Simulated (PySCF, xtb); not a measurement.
C3H5NO, SMILES N#CCCO.

xtb with GFN2-xTB at its own geometry gives an orbital gap of 5.87 eV and a dipole moment of 3.36 D.

Geometry: PBE0-D3(BJ)/def2-SVP. Other conformers were not sampled.

What does PySCF with PBE/def2-TZVP give? (The exact figures need the calculation; the answer reports its results.)

gap 6.40 eV (levels -7.01 and -0.62 eV), dipole 3.62 D.
